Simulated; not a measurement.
# OsClF (1T monolayer (Janus)): converging the G0W0 gap, part 2 of 2

Wanted: a G0W0 gap for OsClF (1T monolayer (Janus)) that is converged in bands and cutoff, or an estimate of the limit.

G0W0 on PBEsol, plane waves, PAW. Known limits of the many-body steps: not at the basis limit; coarse mesh for a sheet; no spin polarisation; d states lean on the start; no spin-orbit coupling.

So far. Step 5 (684 empty bands, screening to 105 eV): Against the run with 6×6×1 mesh, 372 empty bands, screening to 70 eV, the gap moves by +0.018 eV.

**6. Changing the k mesh: 3×3×1 mesh, 173 empty bands, screening to 42 eV**

Only the mesh changes. It samples the long-range screening, which converges on its own terms. Bands and cutoff differ from the step before, so it is read against an earlier run that matches them.

Contents of input.yaml:

```yaml
crystal:
  lattice:
    - [3.436665523, 0.0, 0.0]
    - [-1.7183327615, 2.9762396473, 0.0]
    - [0.0, 0.0, 27.4]
  atoms:
    - { symbol: Os, position: [0.0, 0.0, 0.4997844686] }
    - { symbol: F, position: [0.3333333333, 0.6666666667, 0.5383268883] }
    - { symbol: Cl, position: [0.6666666667, 0.3333333333, 0.4616731117] }
  periodic: [true, true, false]
kpoints:
  mp_grid: { grid: [3, 3, 1] }
hamiltonian:
  xc: pbesol
scf:
  occupations: { method: fixed }
gw:
  n_empty_bands: 173
  ecut_chi: 42.0
  qp_bands: [v2, c2]
  qp_kpoints: band_edges
  screening: { model: contour_deformation }
```

The run is started by

```
$ dft run input.yaml --threads 8 --pin off --max-ram 13824MiB --backend cpu --events-out ev --progress --plain --runs-dir out
```

Numbers of over 12 decimals in the logs are rounded to 6 here.

The program printed:

```text
[...]
Crystal: 3 atoms, lattice volume = 280.257 Å³
Basis set: ecut = 420 eV, 5431 PW (Γ)
Bands: 19, of which v1, the nominal top of the filled ones, is band 15 counted from 1 (14 counted from 0)
Symmetry: 6 space group operations
[...]
k-points: 3 of 9 (time reversal used)
[...]
1    17     -2.5437   -18.0064    -4.2766   -23.5854  0.6876    -1.1084    -1.2414  root ?
     2    14     -5.6992   -26.0058     2.9440   -22.9243  0.6940    -5.8375    -5.8366  root
     2    15     -5.2559   -26.3506     3.4889   -22.7043  0.6965    -5.4145    -5.4134  root
     2    16     -3.2728   -18.2107    -3.2332   -22.6985  0.7117    -1.9149    -2.0183  root ?
     2    17     -2.5229   -19.0974    -4.6705   -25.0601  0.6782    -1.0835    -1.2306  root ?
[key lines of the parts left out:]
SCF converged after 9 iterations
Free energy (F): -13109.868263 eV
Fermi energy:    -4.978186 eV
```

Wall time 11 s (8 threads of Arm Neoverse N1, shared host); peak memory 1.1 GiB.

Numbers from this step:

```yaml
bands_summed: 188
plane_waves_in_the_screening_matrix: 167
g0w0_gap_on_the_mesh: 2.976 eV
k_of_the_valence_top: 0, 0, 0
k_of_the_conduction_bottom: 0, 0.3333, 0
starting_gap_on_the_mesh: 1.616 eV
least_direct_g0w0_gap_on_the_computed_points: 3.222 eV
```

Against the run with 6×6×1 mesh, 173 empty bands, screening to 42 eV, the gap moves by +0.45 eV, while the start moved by +0.19 eV. A band edge is found at another k point on this mesh.

**7. Changing the k mesh: 9×9×1 mesh, 173 empty bands, screening to 42 eV**

Edit input.yaml of step 6 so:

```diff
@@ -11,3 +11,3 @@
 kpoints:
-  mp_grid: { grid: [3, 3, 1] }
+  mp_grid: { grid: [9, 9, 1] }
 hamiltonian:
```

The program printed:

```text
[...]
Crystal: 3 atoms, lattice volume = 280.257 Å³
Basis set: ecut = 420 eV, 5431 PW (Γ)
Bands: 19, of which v1, the nominal top of the filled ones, is band 15 counted from 1 (14 counted from 0)
Symmetry: 6 space group operations
[...]
k-points: 12 of 81 (time reversal used)
[...]
10    17     -2.5222   -18.6486    -4.5986   -24.2827  0.6457    -1.3492    -1.4867  root ?
    11    14     -5.6761   -25.8093     2.9605   -22.8938  0.6604    -5.6311    -5.6309  root
    11    15     -5.2236   -26.3235     3.6152   -22.6862  0.6661    -5.2457    -5.2457  root
    11    16     -3.2439   -18.1415    -3.5082   -22.6788  0.6745    -2.1162    -2.2148  root
    11    17     -2.4925   -19.1611    -4.8270   -25.0379  0.6389    -1.3025    -1.4427  root ?
[key lines of the parts left out:]
SCF converged after 8 iterations
Free energy (F): -13109.766837 eV
Fermi energy:    -4.880803 eV
```

It took 2.2 min on 8 threads; peak memory 2.3 GiB; 16 min of CPU time.

This step gave:

```
bands summed                                 : 188
plane waves in the screening matrix          : 167
G0W0 gap on the mesh                         : 2.504 eV
k of the valence top                         : 0, 0.1111, 0
k of the conduction bottom                   : 0.2222, 0.2222, 0
starting gap on the mesh                     : 1.372 eV
least direct G0W0 gap on the computed points : 2.754 eV
```

Against the run with 3×3×1 mesh, 173 empty bands, screening to 42 eV, the gap moves by −0.47 eV, while the start moved by −0.24 eV. A band edge is found at another k point on this mesh.

**8. Side by side**

Times are wall times on 8 threads of Arm Neoverse N1, shared host, good to a factor of about two.

```
 mesh        files            frequency  bands summed  cutoff (eV)  start (eV)  G0W0 (eV)     time  host memory (GiB)
6×6×1  default PAW  contour deformation            76           21       1.424      2.633     13 s               0.95
6×6×1  default PAW  contour deformation           188           42       1.424      2.525     36 s                2.1
6×6×1  default PAW  contour deformation           387           70       1.424      2.551  2.4 min                4.9
6×6×1  default PAW  contour deformation           699          105       1.424      2.569  9.3 min                 11
3×3×1  default PAW  contour deformation           188           42       1.616      2.976     11 s                1.1
9×9×1  default PAW  contour deformation           188           42       1.372      2.504  2.2 min                2.3
```

How the two edges are built up, in eV (the quasiparticle level is the starting level plus Σx plus Σc less Vxc):

```
      run               edge  start      Σx     Σc     Vxc     Z     QP
 76 bands        valence top  -4.88  -25.20   3.44  -21.83  0.68  -4.81
 76 bands  conduction bottom  -3.46  -18.15  -3.93  -23.36  0.69  -2.18
188 bands        valence top  -4.88  -25.20   3.32  -21.83  0.67  -4.92
188 bands  conduction bottom  -3.46  -18.15  -4.15  -23.36  0.68  -2.40
387 bands        valence top  -4.88  -25.20   3.15  -21.83  0.66  -5.09
387 bands  conduction bottom  -3.46  -18.15  -4.30  -23.36  0.67  -2.54
699 bands        valence top  -4.88  -25.20   3.01  -21.83  0.66  -5.24
699 bands  conduction bottom  -3.44  -17.75  -4.21  -22.73  0.67  -2.67
```

 Where G0W0 reorders the edges (699 bands), the two states listed lie further apart at the start than the starting gap.

**9. Summary of results**

* 76 bands, 21 eV: 2.633 eV
* 188 bands, 42 eV: 2.525 eV
* 387 bands, 70 eV: 2.551 eV
* 699 bands, 105 eV: 2.569 eV
* mesh and start: 6×6×1, PBEsol

What this shows: From 76 to 699 bands the gap moves by −0.06 eV while the time grows 44-fold. The states at the edges change along the series or lie close to crossing, so no limit is drawn from it. On the 3×3×1 mesh in place of 6×6×1 the gap differs by +0.45 eV, of which +0.19 eV is already in the start. On the 9×9×1 mesh in place of 6×6×1 the gap differs by −0.02 eV, of which −0.05 eV is already in the start. The 6×6×1 mesh misses a band edge: over a band path and the mesh of a run apart the PBEsol gap is 1.37 eV, so the G0W0 gap over the zone may lie about 0.05 eV below its value on the mesh. The mesh in the plane is coarse for a sheet; gap and any exciton binding can still move on denser ones. The runs have no spin polarisation. For a closed low-spin shell that is the natural state; where a d or f shell is open it is a constraint, and the gap is then not the crystal's own. With d states at the gap, one-shot GW leans hard on its start. The many-body steps are scalar-relativistic: spin-orbit coupling is not in them.

[Paths, hosts, dates, memory and timing lines, banners, echoed tables and standing remarks are left out of the program output.]

[Logs are printed without paths, hosts, clocks, repeated set-up lines and the standing remarks that a program may print on its own settings, such as how far it seeks lower states.]

[Runs of the session that timed out or met a known fault of the program may be left out.]

[Cells called generated may have been cut or substituted from an entry of the Crystallography Open Database or the Materials Project.]

[Hosts, paths, dates, database ids (printed as entryN), source tags and the programs' standing remarks are cut or masked in the printed files.]
